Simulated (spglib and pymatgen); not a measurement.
An unreduced description of a crystal follows.

```
CELL_PARAMETERS angstrom
      0.00000     4.08162     0.00000
     -4.08162     4.08162     0.00000
      0.00000    -4.08162     9.98913
ATOMIC_POSITIONS crystal
  Ca 0.55611 0.61618 0.76152
  Ca 0.05611 0.11618 0.26152
  Rh 0.30611 0.61618 0.01152
  Rh 0.80611 0.61618 0.51152
  Rh 0.30611 0.11618 0.01152
  Rh 0.80611 0.11618 0.51152
  Si 0.92872 0.61618 0.13413
  Si 0.68350 0.11618 0.88891
  Si 0.42872 0.11618 0.63413
  Si 0.18350 0.61618 0.38891
```

Task: Find the space group, the conventional cell and the occupied Wyckoff positions.

Result: Tetragonal, point group 4/mmm, Pearson symbol tI10; the primitive cell holds 5 atoms. Sites, in one of the equivalent choices of origin:

Space group I4/mmm (No. 139); a = 4.0816 Å, b = 4.0816 Å, c = 9.9891 Å, α = 90.00°, β = 90.00°, γ = 90.00°

| atom | site | symmetry | x | y | z |
|---|---|---|---|---|---|
| Ca | 2a | 4/mmm | 0.0000 | 0.0000 | 0.0000 |
| Si | 4e | 4mm | 0.0000 | 0.0000 | 0.3726 |
| Rh | 4d | -4m2 | 0.0000 | 0.5000 | 0.2500 |

Structure: Materials Project mp-1069956, relaxed with DFT. Worked out with spglib and pymatgen to 0.01 Å.
